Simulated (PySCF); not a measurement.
Gas-phase reaction: 4 BH₂Cl → 2 BHCl₂ + B₂H₆

Energies from PySCF, thermal terms from the rigid-rotor harmonic-oscillator model, ideal gas at 1 bar. † marks an energy on the PBE0/def2-TZVP geometry and frequencies; other levels use their own. CCSD(T) freezes the core. All species are closed-shell singlets. B3LYP is the form with VWN-RPA correlation. BH₂Cl: computed as isolated molecules; such fragments, hydroxides, amides, oligomers or adducts are transient or little studied in the gas. CCSD(T) isn't extrapolated to the basis-set limit; its ΔH°(298 K) is -135.8 kJ in def2-SVP and -138.5 kJ in def2-TZVPP. The harmonic model lacks anharmonicity and excited electronic states, which grow with temperature; levels with a mode under 35 cm⁻¹ are left out.

ΔH° and ΔS° at 298 K: B3LYP/def2-TZVP† -123 kJ, -169 J/K; CCSD(T)/def2-SVP† -136 kJ, -169 J/K; CCSD(T)/def2-TZVPP† -138 kJ, -169 J/K; PBE/def2-SVP -183 kJ, -167 J/K; PBE/def2-TZVP† -172 kJ, -169 J/K.

Question: With the heat capacities included, give log10 K (1 bar) at 800, 1400, 1800, 2000, 2500 K from B3LYP/def2-TZVP†, CCSD(T)/def2-SVP†, CCSD(T)/def2-TZVPP†, PBE/def2-SVP, PBE/def2-TZVP†.

Answer: 
```json
[
 {"T (K)": "800", "B3LYP/def2-TZVP†": "-0.8", "CCSD(T)/def2-SVP†": "0.0", "CCSD(T)/def2-TZVPP†": "0.2", "PBE/def2-SVP": "3.2", "PBE/def2-TZVP†": "2.4"},
 {"T (K)": "1400", "B3LYP/def2-TZVP†": "-4.1", "CCSD(T)/def2-SVP†": "-3.6", "CCSD(T)/def2-TZVPP†": "-3.5", "PBE/def2-SVP": "-1.7", "PBE/def2-TZVP†": "-2.3"},
 {"T (K)": "1800", "B3LYP/def2-TZVP†": "-5.0", "CCSD(T)/def2-SVP†": "-4.7", "CCSD(T)/def2-TZVPP†": "-4.6", "PBE/def2-SVP": "-3.1", "PBE/def2-TZVP†": "-3.6"},
 {"T (K)": "2000", "B3LYP/def2-TZVP†": "-5.3", "CCSD(T)/def2-SVP†": "-5.0", "CCSD(T)/def2-TZVPP†": "-4.9", "PBE/def2-SVP": "-3.6", "PBE/def2-TZVP†": "-4.1"},
 {"T (K)": "2500", "B3LYP/def2-TZVP†": "-5.9", "CCSD(T)/def2-SVP†": "-5.6", "CCSD(T)/def2-TZVPP†": "-5.5", "PBE/def2-SVP": "-4.4", "PBE/def2-TZVP†": "-4.8"}
]
```
